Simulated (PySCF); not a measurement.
Gas-phase reaction: 3 BF(OH)2 + 6 F = 3 BF3.H2O + O3

Computed with PySCF (xtb for GFN2) and rigid-rotor harmonic-oscillator thermochemistry at 1 bar. † marks an energy on the PBE0/def2-TZVP geometry and frequencies; other levels use their own. MP2 and CCSD(T) freeze the core. Open shells (unrestricted): F (multiplicity 2); the rest are closed-shell singlets. GFN2 has no spin-polarisation term. Spin-orbit splitting is ignored; it lowers the true energy and changes the entropy of F. Adducts (BF3.H2O) have no counterpoise correction, and HF, PBE, BLYP, B3LYP and PBE0 lack dispersion. BF(OH)2, BF3.H2O: computed as isolated molecules; such fragments, hydroxides, amides, oligomers or adducts are transient or little studied in the gas. MP2 isn't extrapolated to the basis-set limit. CCSD(T) isn't extrapolated to the basis-set limit. Strong static correlation: O3. Warning, large T1 diagnostic: O3 (CCSD(T)/def2-SVP†).

CCSD(T)/def2-SVP† gives ΔH°(298 K) = -1284 kJ.

### Question
What do MP2/def2-SVP†, GFN2-xTB, PBE0/def2-SVP† give?

### Answer
MP2/def2-SVP†: -1435 kJ; GFN2-xTB: -1167 kJ; PBE0/def2-SVP†: -1395 kJ. For scale, ΔH°(298 K) is -1284 kJ at this level, -1365 kJ at ωB97M-V/def2-TZVP†, and runs from -1983 to -400 kJ over the 19 levels computed.
